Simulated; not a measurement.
Job for the program: R-wB97X-V/def2-TZVPPD on CH2O2 (SMILES O=CO). Files ending in .json are basis or fitting sets from the Basis Set Exchange.

Input for the program:
```yaml
crystal:
  periodic: [false, false, false]
  atoms:
    - {symbol: O, position_ang: [-0.75261668, -0.76555786, 3.73522345]}
    - {symbol: C, position_ang: [-0.04473965, -0.00499618, 4.33932852]}
    - {symbol: O, position_ang: [0.82848207, 0.84410785, 3.79434189]}
    - {symbol: H, position_ang: [-0.02792228, 0.08724459, 5.43364493]}
    - {symbol: H, position_ang: [0.79083475, 0.73864583, 2.81696916]}
basis:
  gaussian:
    orbitals: def2-TZVPPD.json
hamiltonian:
  xc: {name: wB97X-V}
scf: {lower_state_search: off}
```

The head of its log:

```
WARN dft: RAYON_NUM_THREADS=1 ignored (pool sized by the plan → 1); use --threads N
Functional definition: wB97X-V
these checks for a lower state are left out or cut short: stability, starts, cluster_reference, orbital_swaps, neighbouring_geometries, increment
integrals: 0.06 GiB planned
660 factors; their error is unknown
integrals: 0.09 GiB planned
203 factors; integrals over basis functions are off by at most 2.6e-5 eV
mean field: 0.63 GiB planned
mean field evaluation 1: about -5160.1872 eV, gradient 5.1e1 eV
mean field evaluation 2: about -5159.1660 eV, gradient 5.9e1 eV
```

Q: Predict the final total energy.

A: -189.7842 hartree.
